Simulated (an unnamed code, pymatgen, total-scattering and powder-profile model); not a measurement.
**Polymorphs of Zn₂GaNiSe₄ by powder diffraction**

Simulated with pymatgen: kinematic powder X-ray diffraction, neutral independent atoms without anomalous dispersion, Lorentz-polarisation factor of an unpolarised beam without monochromator; no thermal factor. In this Laue class inequivalent planes fall at the same angle; a line is named by one strong member, which may differ between radiations.

Reference patterns for Cu Kα1 X-rays, λ = 1.54056 Å (the strongest 22 lines at most, each phase's strongest in the range = 100):

A. Zn2GaNiSe4: R3m, a = 3.900 Å, c = 39.475 Å, 24 atoms in the cell, 5.51 g/cm³.

| 2θ (°) | d (Å) | I | hkl |
| --- | --- | --- | --- |
| 6.71 | 13.1583 | 1.5 | 003 |
| 13.45 | 6.5791 | 0.3 | 006 |
| 20.23 | 4.3861 | 0.3 | 009 |
| 26.47 | 3.3648 | 0.1 | 101 |
| 26.76 | 3.3288 | 0.1 | 012 |
| 27.08 | 3.2896 | 28.0 | 0 0 12 |
| 27.90 | 3.1952 | 100.0 | 104 |
| 28.73 | 3.1050 | 0.2 | 015 |
| 30.84 | 2.8973 | 0.2 | 107 |
| 32.09 | 2.7869 | 0.6 | 018 |
| 34.04 | 2.6317 | 1.1 | 0 0 15 |
| 34.94 | 2.5662 | 0.5 | 1 0 10 |
| 36.51 | 2.4594 | 0.3 | 0 1 11 |
| 39.89 | 2.2580 | 2.3 | 1 0 13 |

B. Zn2GaNiSe4: I-42m, a = 5.564 Å, c = 11.169 Å, 16 atoms in the cell, 5.52 g/cm³.

```tsv
2θ (°)	d (Å)	I	hkl
15.86	5.5843	0.1	002
17.79	4.9804	0.1	101
22.58	3.9346	0.0	110
27.71	3.2164	100.0	112
28.83	3.0942	0.2	103
32.03	2.7921	0.1	004
32.15	2.7822	0.2	200
36.04	2.4902	0.1	202
36.98	2.4289	0.5	211
39.54	2.2770	0.2	114
```

All phases are invented structures, not known compounds.

Simulated profile: kinematic lines, pseudo-Voigt shape with a Gaussian part from the instrument and a Lorentzian part 0.9λ/(D cos θ) + 4ε tan θ from the sample; no absorption or asymmetry.

The scan: neutrons of λ = 1.594 Å; 10° to 55° in steps of 0.05°; instrument width H² = U tan²θ + V tan θ + W with U = 0.156, V = -0.156, W = 0.103 deg²; strongest peak 100000 counts, Poisson noise, background 2 % of it at low angle. Picked peaks:

```csv
2θ (°),height
13.931,2.1
28.062,36.8
28.886,100.0
31.936,2.7
35.243,1.4
41.354,2.0
43.192,2.1
47.165,62.5
48.253,68.6
53.523,4.8
```

**Question.** Which of the listed phases is the sample?

A (Zn2GaNiSe4, R3m): its lines 006 (d = 6.579 Å) at 13.93° and 107 (d = 2.897 Å) at 31.94° stand free of the others.

The sample is form A alone (crystallites of 25 nm and microstrain 0.001).

Wall times in the study that this comes from, which may hold more runs than are used here (Zn2GaNiSe4), all on 4 threads of Arm Neoverse V1, shared host:

| program | run | level | atoms | k-mesh | cutoff | runs | wall time |
| --- | --- | --- | --- | --- | --- | --- | --- |
| pymatgen | X-ray powder pattern | – | – | – | – | 2 | 1.5 s each |
| unnamed code | cell relaxation | PBEsol, spin-polarised | 8 | 8×8×8 | 420 eV | 1 | 8.9 min |
| unnamed code | cell relaxation | PBEsol, spin-polarised | 8 | 7×7×7 | 420 eV | 1 | 4.5 min |

[Logs are printed without paths, hosts, clocks, repeated set-up lines and the standing remarks that a program may print on its own settings, such as how far it seeks lower states.]

[A formula made up here can match a known compound.]
